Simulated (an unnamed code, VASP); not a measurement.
# NiTeSe (1T-NiSeTe monolayer) in two plane-wave programs

One calculation is typed for both programs; each brings its own data sets. How far apart do they land? Of the first pair: The structure shown is the start of the unnamed-code relaxation below; VASP solves that cell, so the two are compared at the walk's first step.

Method: plane waves, with VASP 6.6.1 beside it; PBE with D3(BJ), in the unnamed code.

## (1) The starting structure

The cell holds 3 atoms: 1 Te, 1 Ni and 1 Se. Cell: a = 3.665 Å, b = 3.665 Å, c = 35.751 Å, α = 90.0°, β = 90.0°, γ = 120.0°. Vacuum lies along c.

## (2) the unnamed code: relaxation, PBE with D3(BJ)

The unnamed code runs on its default PAW (the set named soft_2) files.

The two programs are compared at the cell with which this relaxation starts, whose forces are those of its first step.

input.yaml reads:

```yaml
crystal:
  lattice:
    - [3.665, 0.0, 0.0]
    - [-1.8325, 3.1739831049, 0.0]
    - [0.0, 0.0, 35.750884165]
  atoms:
    - { symbol: Te, position: [0.6666666667, 0.3333333333, 0.4671213143] }
    - { symbol: Ni, position: [0.0, 0.0, 0.5051957145] }
    - { symbol: Se, position: [0.3333333333, 0.6666666667, 0.5328786857] }
  periodic: [true, true, false]
kpoints:
  mp_grid: { grid: [12, 12, 1] }
hamiltonian:
  xc: pbe
  dispersion: d3bj
scf:
  occupations: { method: fermi_dirac, width: 0.05 }
  convergence: { dr2_threshold: 1.0e-09 }
relax:
  f_tol: 0.004
  max_steps: 90
  cell: {}
output:
  write_potential: true
  write_density: true
  volumetric_format: npy
```

Launch:

```bash
dft run input.yaml --threads 2 --pin off --max-ram 3072MiB --backend cpu --events-out ev --progress --plain --runs-dir out
```

Numbers of over 12 decimals in the logs are rounded to 6 here.

What it wrote:

```text
Warning: relax.cell: scf.convergence.dr2_threshold = 1e-9 eV is looser than the 1.96664130923e-10 eV advised for a relaxation that steers and ends on the stress (1e-10 eV for each atom of the cell: 3, times the square of relax.cell.stress_2d_tol = 0.05 N/m over 12.4 Å (the atoms' height at the walk's start and 5 Å past either face), 4.048e-2 GPa, over a crystal's default 0.05). What an SCF threshold leaves in a stress goes as its square root, and in the free energy as the threshold itself, and one threshold admits the most on a small cell: [figures from the program's tests cut] Set scf.convergence.dr2_threshold to 1.96664130923e-10 eV or tighter. [rest of the remark cut]
Engine: dft, aarch64-unknown-linux-gnu
Pseudopotentials: kind: paw
Pseudopotential: Te, paw, valence charge 16, recommended cutoff 420 eV (normal), Te.paw
Pseudopotential: Ni, paw, valence charge 18, recommended cutoff 420 eV (normal), Ni.paw
Pseudopotential: Se, paw, valence charge 16, recommended cutoff 420 eV (normal), Se.paw
Functional definition: PBE
  parameter kappa = 0.804
  parameter beta = 0.066725
  exchange = pbe_x(kappa = kappa, mu = beta*pi^2/3)
  correlation = pbe_c(beta = beta)
Crystal: 3 atoms, lattice volume = 415.877 Å³
Basis set: ecut = 420 eV, 8099 PW (Γ), exchange–correlation on 50×50×480 points (8 copies of the dense FFT grid, shifted against one another)
Bands: 30, of which v1, the nominal top of the filled ones, is band 25 counted from 1 (24 counted from 0)
Symmetry: 6 space group operations
Space group: P3m1 (ITA 156), of the structure as read, at distance tolerance 7.5e-5 Å
k-points: 19 of 144 (time reversal used)
Non-local potential: Te, projectors of the file, l = 0: 2, l = 1: 2, l = 2: 2, l = 3: 2
Non-local potential: Ni, projectors of the file, l = 0: 3, l = 1: 2, l = 2: 3, l = 3: 1
Non-local potential: Se, projectors of the file, l = 0: 2, l = 1: 2, l = 2: 3, l = 3: 1
PAW form: soft (Blöchl's): semilocal exchange-correlation on the pseudo side does not see the compensation charge
PAW one-centre angular grid: Te, 590 points (default); XC on 64 Gauss nodes
PAW one-centre angular grid: Ni, 590 points (default); XC on 64 Gauss nodes
PAW one-centre angular grid: Se, 590 points (default); XC on 64 Gauss nodes
Initial density: superposition of atomic densities (neutral atoms: chi_scale 0, normalization atom), corrected by the library's trained network
Initial wavefunctions: pseudopotential atomic-orbital guess
Functional: x = pbe(κ = 0.804, μ = 0.219515), c = pbe(β = 0.066725)
SCF iter   1: F=—  HF=-18289.977667 eV  |F-HF|=—  |Δ(HF+E_count)|=         —  Δρ=1.71e-3  dr2=1.05e-2  ethr=1.77e-3  ⟨swp⟩=14.9  Hψ=3992  notcnv=0
preconditioner: auto → LDOS  [metal: Δε(μ)=0.039 eV  Ē_g=8.376 eV  σ=0.050 eV  W_gap=0.19  n_scr=20 (ndim 8)  ℏωp=8.5 eV  f_vac=0.821  D(μ)=1.94/eV (n_scr^D=10)  β→1.0]
SCF iter   2: F=—  HF=-18289.971064 eV  |F-HF|=—  |Δ(HF+E_count)|=   6.60e-3  Δρ=1.19e-3  dr2=4.52e-3  ethr=2.10e-5  ⟨swp⟩=4.7  Hψ=1866  notcnv=0  defer=1
SCF iter   3: F=—  HF=-18289.971103 eV  |F-HF|=—  |Δ(HF+E_count)|=   3.91e-5  Δρ=6.96e-4  dr2=1.41e-3  ethr=9.03e-6  ⟨swp⟩=3.6  Hψ=1223  notcnv=0  defer=1
SCF iter   4: F=—  HF=-18289.971005 eV  |F-HF|=—  |Δ(HF+E_count)|=   9.79e-5  Δρ=1.41e-4  dr2=9.68e-5  ethr=2.82e-6  ⟨swp⟩=2.4  Hψ=790  notcnv=0  defer=1
SCF iter   5: F=—  HF=-18289.970979 eV  |F-HF|=—  |Δ(HF+E_count)|=   2.59e-5  Δρ=8.98e-5  dr2=2.24e-5  ethr=1.94e-7  ⟨swp⟩=2.9  Hψ=938  notcnv=0  defer=1
SCF iter   6: F=—  HF=-18289.970977 eV  |F-HF|=—  |Δ(HF+E_count)|=   2.22e-6  Δρ=1.24e-5  dr2=5.39e-7  ethr=4.48e-8  ⟨swp⟩=2.7  Hψ=874  notcnv=0  defer=1
SCF iter   7: F=—  HF=-18289.971008 eV  |F-HF|=—  |Δ(HF+E_count)|=   3.14e-5  Δρ=5.22e-6  dr2=1.02e-7  ethr=1.08e-9  ⟨swp⟩=3.1  Hψ=1213  notcnv=0  defer=1
SCF iter   8: F=—  HF=-18289.971008 eV  |F-HF|=—  |Δ(HF+E_count)|=   6.42e-8  Δρ=1.64e-6  dr2=8.66e-9  ethr=2.05e-10  ⟨swp⟩=2.4  Hψ=860  notcnv=0  defer=1
SCF iter   9: F=—  HF=-18289.971008 eV  |F-HF|=—  |Δ(HF+E_count)|=   7.30e-8  Δρ=4.95e-7  dr2=1.02e-9  ethr=1.73e-11  ⟨swp⟩=3.5  Hψ=1105  notcnv=0  defer=1
SCF iter  10: F=-18289.971008 eV  HF=-18289.971008 eV  |F-HF|=1.73e-9  |Δ(HF+E_count)|=   2.89e-8  Δρ=3.15e-7  dr2=3.13e-10  ethr=2.00e-12  ⟨swp⟩=11.2  Hψ=3971  notcnv=0
SCF 1 converged in 10 iterations: F = -18289.971008 eV  dr2 = 3.13e-10
[...]
SCF iter   8: F=-18290.163109 eV  HF=-18290.163109 eV  |F-HF|=5.42e-9  |Δ(HF+E_count)|=   1.91e-8  Δρ=1.97e-7  dr2=1.15e-10  ethr=2.00e-12  ⟨swp⟩=10.3  Hψ=4846  notcnv=0
SCF 4 converged in 8 iterations: F = -18290.163109 eV  dr2 = 1.15e-10
relax step   4: F+E_penalty+E_count = -18290.16310920 eV  Δ(F+E_penalty+E_count) = -1.823e-3 eV  max|allowed force component| = 8.068e-3 eV/Å  Δτ_max = 0.0086 Å  P = +0.038 N/m  Ω = 399.453 Å³  energy of the carried Pulay correction = +4.731e-4 eV  fix = [c, alpha, beta]  reactions: c +0.000 N/m  (8 SCF iters, accepted)
[...]
relax step   5: F+E_penalty+E_count = -18290.16311270 eV  Δ(F+E_penalty+E_count) = -3.495e-6 eV  max|allowed force component| = 1.942e-3 eV/Å  Δτ_max = 0.0004 Å  P = +0.005 N/m  Ω = 399.640 Å³  energy of the carried Pulay correction = +4.676e-4 eV  fix = [c, alpha, beta]  reactions: c +0.000 N/m  (6 SCF iters, accepted)
[...]
relax step   6: F+E_penalty+E_count = -18290.16265533 eV  Δ(F+E_penalty+E_count) = +4.574e-4 eV  max|allowed force component| = 2.016e-3 eV/Å  Δτ_max = 0.0000 Å  P = +0.006 N/m  Ω = 399.640 Å³  fix = [c, alpha, beta]  reactions: c +0.000 N/m  stress off target by 6.02e-3 N/m on what of the cell is left free  SCF on the basis re-selected at this cell (its energy is not comparable with the rows above)  (9 SCF iters)
basis re-selected at this cell: Δ(F+E_penalty+E_count) = +4.574e-4 eV, ΔP = +0.001 N/m vs the last step (what re-selecting the basis moved, of the pressure what is left beyond the Pulay correction that the steps carried, after the strain that the cell walked since its last selection, with what the two solves' SCF thresholds leave and, on support functions, any second-order correction that the steps lacked; it is no m [...]
SCF converged after 9 iterations
an eigenvalue changed by more than its tolerance at an iteration that met the thresholds in force, so the SCF went on 2 times, its first undamped step at iteration 7: the last check found none over its tolerance
Free energy (F): -18290.162655 eV
Harris-Foulkes:  -18290.162655 eV  (|F-HF|=2.15e-10)
Internal energy: -18290.148080 eV  (E = F + TS)
E sigma→0 (E₀):  -18290.155367 eV
Entropy (-TS):   -0.014576 eV (-4.859 meV/atom)
Fermi energy:    -4.773761 eV
--- Per-component energies (eV) ---
  E_band       = -1784.326950
  E_kinetic    = 581.954599
  E_local      = -161369.850958  (includes V_loc(G=0)·N_el)
  E_nonlocal   = -269.644859
  E_hartree    = 80136.341355
  E_xc         = -313.114593
  E_vxc        = -311.428551  (∫ρ·V_xc dr)
  E_paw        = -8204.370608  (= ΣΔE_a)
  E_vpaw       = -688.038847  (= ΣTr[D̂ρ^β])
  E_aug_tail   = -0.000231  (compensation charges beyond the density's cutoff)
  E_ewald      = 71149.421305
  E_disp       = -0.884090  (pairwise vdW)
  E_smearing   = -0.014576  (= −TS)
  E_closure    = -0.000000  (closes the sum)
  Σ components = -18290.162655   (vs F -18290.162655, Δ=0.00e0)
--- Forces (eV/Å), atoms counted from 1 ---
  atom   1  Te    -0.00000000     0.00000000     0.00102414
  atom   2  Ni    -0.00000000    -0.00000000    -0.00201686
  atom   3  Se    -0.00000000    -0.00000000     0.00098950
  max |Σ_I F_I| component: 3.22e-6 eV/Å
--- 2D stress c σ (N/m, compression-positive) ---
        0.006019      -0.000000       0.000000
        0.000000       0.006019      -0.000000
        0.000000      -0.000000       0.000000
  P = ½ c Tr σ = 0.0060 N/m
--- Band table (eV; the first three rows and the last of 19) ---
  k-point 0: bands = [... 21 lower, -6.7017, -5.5969, -4.3828, -4.3828, -2.8310, -2.8310, -1.0670, -0.1965, ... 1 higher]
  k-point 1: bands = [... 21 lower, -6.7118, -5.5250, -4.8267, -4.5265, -3.3499, -2.9032, -0.9249, -0.0616, ... 1 higher]
  k-point 2: bands = [... 21 lower, -6.8078, -5.7334, -5.2217, -4.9119, -4.2676, -3.0495, -0.5920, 0.2521, ... 1 higher]
  k-point 18: bands = [... 21 lower, -7.7085, -6.9430, -6.4750, -6.3132, -4.7659, -4.0058, 0.0914, 1.6491, ... 1 higher]
  the weakly bound empty levels are not read free of the cell's end (no_gap_told)
--- Relaxed structure (5 steps of the walk, 5 accepted, 1 SCFs on fresh bases) ---
  F+E_penalty+E_count = -18290.16265533 eV   max|allowed force component| = 2.016e-3 eV/Å   (the final SCF, on the basis selected at the relaxed cell)
  cell:  # Å, volume = 399.6404 Å³
    - [3.592742, 0, 0]
    - [-1.796371, 3.111405, 0]
    - [0, 0, 35.750884165]
  atoms:
    - { symbol: Te, position: [0.666667, 0.333333, 0.463224] }
    - { symbol: Ni, position: [-1.9266846280799224e-18, -5.504813223085477e-19, 0.503875] }
    - { symbol: Se, position: [0.333333, 0.666667, 0.538096] }
```

It took 81 s on 2 threads of Arm Neoverse V1, shared host; peak memory 0.69 GiB.

Reading the cycles: dr2 is the Hartree energy of the density residual (eV), the measure of convergence; HF is the Harris–Foulkes estimate of the energy, which meets the free energy F at convergence.

## (3) VASP: single point, PBE with D3(BJ), start cell, pair 1

The same cell, functional, mesh and smearing now go to VASP, with its own data sets.

Lines of VASP's logs that name or quote its potential files are left out.

INCAR reads:

```
SYSTEM = NiTeSe
PREC = Accurate
ENCUT = 520
EDIFF = 1E-06
NELM = 120
ISMEAR = -1
SIGMA = 0.05
LREAL = .FALSE.
ALGO = Normal
GGA = PE
IVDW = 12
NBANDS = 17
LASPH = .TRUE.
LORBIT = 11
LWAVE = .FALSE.
LCHARG = .FALSE.
ISIF = 2
LDIPOL = .TRUE.
IDIPOL = 3
DIPOL = 0.5 0.5 0.502
LVHAR = .TRUE.
GGA_COMPAT = .FALSE.
NELMDL = -8
```

POSCAR reads:

```
NiTeSe
1.0
    3.6650000000      0.0000000000      0.0000000000
   -1.8325000000      3.1739830000      0.0000000000
    0.0000000000      0.0000000000     35.7508840000
Te Ni Se
1 1 1
Direct
    0.6666666142      0.3333332283      0.4671213165
    0.0000000000      0.0000000000      0.5051957037
    0.3333333858      0.6666667717      0.5328786835
```

KPOINTS reads:

```
Automatic mesh
0
Gamma
12 12 1
0 0 0
```

Potentials, in the order of the species: Te, Ni and Se (PBE family, release 64).

Launch:

```bash
mpirun -np 1 vasp_std
```

What it wrote:

```text
[banner, memory and clock lines left out]
running    1 mpi-ranks, on    1 nodes
 distrk:  each k-point on    1 cores,    1 groups
 distr:  one band on    1 cores,    1 groups

 POSCAR found type information on POSCAR TeNiSe
 POSCAR found :  3 types and       3 ions
 LDA part: xc-table for (Slater+PW92), standard interpolation
 POSCAR, INCAR and KPOINTS ok, starting setup
 FFT: planning ... GRIDC
 FFT: planning ... GRID_SOFT
 FFT: planning ... GRID
 WAVECAR not read
 entering main loop
       N       E                     dE             d eps       ncg     rms          rms(c)
DAV:   1     0.150914495095E+03    0.15091E+03   -0.65689E+03   646   0.884E+02
DAV:   2     0.474861966532E+01   -0.14617E+03   -0.13887E+03   853   0.201E+02
DAV:   3    -0.133859550800E+02   -0.18135E+02   -0.17779E+02   822   0.755E+01
DAV:   4    -0.139560699235E+02   -0.57011E+00   -0.56954E+00   877   0.156E+01
DAV:   5    -0.139717831531E+02   -0.15713E-01   -0.15713E-01  1017   0.224E+00
DAV:   6    -0.139719322466E+02   -0.14909E-03   -0.14909E-03   961   0.181E-01
DAV:   7    -0.139719360612E+02   -0.38147E-05   -0.38144E-05  1042   0.292E-02
DAV:   8    -0.139719361001E+02   -0.38857E-07   -0.38995E-07   768   0.301E-03    0.151E+01
DAV:   9    -0.191266298354E+02   -0.51547E+01   -0.56610E+01   691   0.144E+02    0.264E+01
DAV:  10    -0.136220205380E+02    0.55046E+01   -0.77985E+00   847   0.636E+01    0.107E+01
DAV:  11    -0.128760808997E+02    0.74594E+00   -0.99857E+00   914   0.693E+01    0.773E+00
DAV:  12    -0.124624037684E+02    0.41368E+00   -0.24132E+00   850   0.254E+01    0.186E+00
DAV:  13    -0.124642172290E+02   -0.18135E-02   -0.15264E-01   984   0.410E+00    0.142E+00
DAV:  14    -0.124600524799E+02    0.41647E-02   -0.26017E-02   799   0.235E+00    0.874E-01
[...]
DAV:  21    -0.124579376938E+02   -0.52765E-04   -0.42494E-06   744   0.272E-02    0.986E-03
DAV:  22    -0.124579936798E+02   -0.55986E-04   -0.41754E-06   716   0.133E-02    0.399E-03
DAV:  23    -0.124580266534E+02   -0.32974E-04   -0.18008E-06   692   0.670E-03    0.187E-03
DAV:  24    -0.124580356204E+02   -0.89670E-05   -0.20816E-07   728   0.499E-03    0.107E-03
DAV:  25    -0.124580476768E+02   -0.12056E-04   -0.42935E-07   635   0.735E-03    0.169E-03
DAV:  26    -0.124580498895E+02   -0.22127E-05   -0.47267E-08   735   0.250E-03    0.818E-04
DAV:  27    -0.124580522921E+02   -0.24026E-05   -0.78312E-08   628   0.159E-03    0.317E-04
DAV:  28    -0.124580528430E+02   -0.55092E-06   -0.91662E-09   707   0.565E-04
   1 F= -.13330416E+02 E0= -.13321939E+02  d E =-.169533E-01
```

(Continued in part 2 of 2.)

[Lines on the potential files, build, host, timing and source positions are cut from VASP's logs without a mark.]

[Logs are printed without paths, hosts, clocks, repeated set-up lines and the standing remarks that a program may print on its own settings, such as how far it seeks lower states.]

[Hosts, paths, dates, database ids (printed as entryN), source tags and the programs' standing remarks are cut or masked in the printed files.]

[VASP runs that did not converge can be left out without a line of their own.]
